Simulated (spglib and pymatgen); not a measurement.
**Ba2YFe3O8 structure problem**

Space group P4/mmm (No. 123); a = 3.9685 Å, b = 3.9685 Å, c = 12.0930 Å, α = 90.00°, β = 90.00°, γ = 90.00°

```tsv
atom	site	symmetry	x	y	z
Ba	2h	4mm	0.5000	0.5000	0.1624
Y	1d	4/mmm	0.5000	0.5000	0.5000
Fe	2g	4mm	0.0000	0.0000	0.3395
Fe	1a	4/mmm	0.0000	0.0000	0.0000
O	4i	2mm.	0.0000	0.5000	0.3837
O	2f	mmm.	0.0000	0.5000	0.0000
O	2g	4mm	0.0000	0.0000	0.1846
```

**Question.** List the spots of the zero-order Laue zone for the beam along [112].

**Answer.** one of each Friedel pair, out to 0.81 1/Å (kinematic intensities, thin crystal, no double diffraction; above 0.5 % of the strongest):

| hkl | g (1/Å) | d (Å) | I (%) |
|---|---|---|---|
| 1 -1 0 | 0.356 | 2.806 | 100 |
| 1 1 -1 | 0.366 | 2.734 | 3.1 |
| 2 -2 0 | 0.713 | 1.403 | 79 |
| 3 -1 -1 | 0.801 | 1.248 | 0.8 |
| 1 -3 1 | 0.801 | 1.248 | 0.8 |
| 3 1 -2 | 0.814 | 1.229 | 1.4 |
| 1 3 -2 | 0.814 | 1.229 | 1.4 |

The structure is the DFT-relaxed one (GGA, GGA+U or r2SCAN) of Materials Project entry mp-558860. By spglib and pymatgen, symprec 0.01 Å.
